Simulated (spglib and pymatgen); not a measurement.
# Eu(ZnGa)₂ in I4/mmm

Space group I4/mmm (No. 139); a = 4.2518 Å, b = 4.2518 Å, c = 10.7317 Å, α = 90.00°, β = 90.00°, γ = 90.00°

```tsv
atom	site	symmetry	x	y	z
Eu	2a	4/mmm	0.0000	0.0000	0.0000
Zn	4e	4mm	0.0000	0.0000	0.3855
Ga	4d	-4m2	0.0000	0.5000	0.2500
```

### Question
What layers does a cut along (101) meet, and what is the surface unit cell?

### Answer
Surface mesh 4.252 Å × 6.151 Å, angle 110.2°, area 24.54 Å². The stacking repeats (up to a lateral shift) every 3.953 Å. Layers (atoms within 0.1 Å grouped), per mesh:

```tsv
layer	height (Å)	atoms	gap to next (Å)
1	0.00	Eu	0.99
2	0.99	Ga	0.54
3	1.52	Zn	0.91
4	2.43	Zn	0.54
5	2.96	Ga	0.99
```

Structure: Materials Project mp-1225416, relaxed with DFT. Worked out with spglib and pymatgen to 0.01 Å.
